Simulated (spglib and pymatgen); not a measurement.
## Lu4Ni2C5 in Pmm2

Space group Pmm2 (No. 25); a = 3.5017 Å, b = 11.3098 Å, c = 3.6236 Å, α = 90.00°, β = 90.00°, γ = 90.00°

| atom | site | symmetry | x | y | z |
|---|---|---|---|---|---|
| Lu | 2h | m.. | 0.5000 | 0.2026 | 0.5000 |
| Lu | 1d | mm2 | 0.5000 | 0.5000 | 0.7876 |
| Lu | 1a | mm2 | 0.0000 | 0.0000 | 0.0007 |
| Ni | 2g | m.. | 0.0000 | 0.3844 | 0.2989 |
| C | 2g | m.. | 0.0000 | 0.2275 | 0.0020 |
| C | 2g | m.. | 0.0000 | 0.3328 | 0.7994 |
| C | 1c | mm2 | 0.5000 | 0.0000 | 0.5099 |

Q: List all atoms of the conventional cell.

A: 11 atoms, in fractional coordinates:

```json
[
 {"atom": "Lu", "x": "0.5000", "y": "0.2026", "z": "0.5000"},
 {"atom": "Lu", "x": "0.5000", "y": "0.7974", "z": "0.5000"},
 {"atom": "Lu", "x": "0.5000", "y": "0.5000", "z": "0.7876"},
 {"atom": "Lu", "x": "0.0000", "y": "0.0000", "z": "0.0007"},
 {"atom": "Ni", "x": "0.0000", "y": "0.3844", "z": "0.2989"},
 {"atom": "Ni", "x": "0.0000", "y": "0.6156", "z": "0.2989"},
 {"atom": "C", "x": "0.0000", "y": "0.2275", "z": "0.0020"},
 {"atom": "C", "x": "0.0000", "y": "0.7725", "z": "0.0020"},
 {"atom": "C", "x": "0.0000", "y": "0.3328", "z": "0.7994"},
 {"atom": "C", "x": "0.0000", "y": "0.6672", "z": "0.7994"},
 {"atom": "C", "x": "0.5000", "y": "0.0000", "z": "0.5099"}
]
```

Coordinates from mp-1207163 of the Materials Project (computed, not measured). (spglib and pymatgen; tolerance 0.01 Å.)
